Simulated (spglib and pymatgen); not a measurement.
K2EuCuCl6: one structure

Consider the following.

```
K2EuCuCl6
1.0
    0.00000     5.21298     5.21298
    5.21298     0.00000     5.21298
    5.21298     5.21298     0.00000
K Eu Cu Cl
2 1 1 6
Direct
  0.25000   0.25000   0.25000
  0.75000   0.75000   0.75000
  0.00000   0.00000   0.00000
  0.50000   0.50000   0.50000
  0.26228   0.26228   0.73772
  0.73772   0.73772   0.26228
  0.73772   0.26228   0.26228
  0.26228   0.73772   0.73772
  0.26228   0.73772   0.26228
  0.73772   0.26228   0.73772
```

Q: Reduce this cell to its standard setting and name the space group.

A: Cubic, point group m-3m, Pearson symbol cF40; the primitive cell holds 10 atoms. Sites, in one of the equivalent choices of origin:

Space group Fm-3m (No. 225); a = 10.4260 Å, b = 10.4260 Å, c = 10.4260 Å, α = 90.00°, β = 90.00°, γ = 90.00°

| atom | site | symmetry | x | y | z |
|---|---|---|---|---|---|
| K | 8c | -43m | 0.2500 | 0.2500 | 0.2500 |
| Eu | 4a | m-3m | 0.0000 | 0.0000 | 0.0000 |
| Cu | 4b | m-3m | 0.5000 | 0.5000 | 0.5000 |
| Cl | 24e | 4m.m | 0.0000 | 0.0000 | 0.2623 |

Coordinates from mp-1111984 of the Materials Project (computed, not measured). By spglib and pymatgen, symprec 0.01 Å.
